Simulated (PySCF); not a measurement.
F3H5Si3, SMILES F[Si](F)(F)[SiH2][SiH3].

Coordinates come from a PBE0-D3(BJ)/def2-SVP optimisation. Other conformers were not sampled.

All values below come from PBE/def2-TZVP (PySCF).

Isolated molecule, no solvent.

```yaml
total_energy: -1170.64075 hartree
highest_occupied_level: -7.61 eV
lowest_empty_level: -1.56 eV
orbital_gap: 6.05 eV
dipole_moment: 2.41 D
quadrupole, principal values (traceless, Buckingham form, about the centre of nuclear charge): -0.61, -0.21, 0.81 D·Å
mean_static_polarisability: 84.1 bohr³ (12.46 Å³)
polarisability_principal_values: 71.4, 79.4, 101.3 bohr³
```
